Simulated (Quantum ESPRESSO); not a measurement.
Quantum ESPRESSO run on TiC (I4mm, 2 atoms in the cell): self-consistent single point.

Method: PBE, PseudoDojo standard norm-conserving (PBE) pseudopotentials (plane waves; Quantum ESPRESSO).

```
TiC
1.0
    1.52629    -1.52629     2.15850
    1.52629     1.52629     2.15850
   -1.52629    -1.52629     2.15850
Ti C
1 1
Cartesian
  0.03536  -0.03536   0.00000
  0.00000  -3.05259   2.15850
```

Reference input (self-consistent single point, DFT, PBE, plane waves, PseudoDojo standard norm-conserving (PBE) pseudopotentials): ecutwfc = 85 Ry; occupations = smearing; smearing = fd; degauss = 0.0073499 Ry; potentials = {Ti: Ti.upf, C: C.upf}; K_POINTS = automatic 9 9 9 0 0 0; conv_thr = 1e-10 Ry; mixing_beta = 0.3. This run's input differs from it in these lines:

```diff
@@ -15,5 +15,3 @@
    ecutwfc = 85,
-   occupations = 'smearing',
-   smearing = 'fd',
-   degauss = 0.0073499,
+   occupations = 'tetrahedra_opt',
 /
@@ -30,3 +28,3 @@
 K_POINTS {automatic}
-9 9 9  0 0 0
+13 13 13  0 0 0
```

Output, abridged:

```
     Self-consistent Calculation

     iteration #  1     ecut=    85.00 Ry     beta= 0.30

     total energy              =    -130.69874390 Ry
     estimated scf accuracy    <       0.80036448 Ry

     iteration #  2     ecut=    85.00 Ry     beta= 0.30

     total energy              =    -130.87014779 Ry
     estimated scf accuracy    <       0.02313503 Ry

     iteration #  3     ecut=    85.00 Ry     beta= 0.30

     total energy              =    -130.87721382 Ry
     estimated scf accuracy    <       0.00782187 Ry

   [... 95 blocks of this kind left out ...]

     iteration # 99     ecut=    85.00 Ry     beta= 0.30

     total energy              =    -130.88057792 Ry
     estimated scf accuracy    <          2.2E-09 Ry

     iteration #100     ecut=    85.00 Ry     beta= 0.30

     total energy              =    -130.88057792 Ry
     estimated scf accuracy    <          2.7E-09 Ry
     End of self-consistent calculation

     convergence NOT achieved after 100 iterations: stopping

   JOB DONE.
```

The run ended unconverged after 100 iterations. 

The starting cell has typed, rounded lattice constants, without a prior relaxation at this level. Its lattice was rescaled by up to half a per cent. One atom was moved a little off its site on purpose.

Cost on one core of a shared machine: roughly 10 min.
